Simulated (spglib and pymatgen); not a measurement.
## Na$_{2}$W$_{2}$O$_{7}$ structure problem

Na$_{2}$W$_{2}$O$_{7}$: orthorhombic, a = 3.8785 Å, b = 27.3379 Å, c = 5.5239 Å, α = 90.00°, β = 90.00°, γ = 90.00°.

Problem. Compute d for (1 2 -2) and (232) and their interplanar angle.

Solution. d(1 2 -2) = 2.220 Å, d(232) = 1.564 Å, angle between normals 88.0°; both lie in the zone [10 -6 -1].

Problem. Give the spacings of the planes (-1 -2 3) and (012) and the angle between them.

Solution. d(-1 -2 3) = 1.651 Å, d(012) = 2.748 Å, angle between normals 28.3°; both lie in the zone [-7 2 -1].

Problem. Give the spacings of the planes (0 -2 3) and (313) and the angle between them.

Solution. d(0 -2 3) = 1.825 Å, d(313) = 1.057 Å, angle between normals 55.7°; both lie in the zone [-3 3 2].

Coordinates from mp-21896 of the Materials Project (computed, not measured). (spglib and pymatgen; tolerance 0.01 Å.)
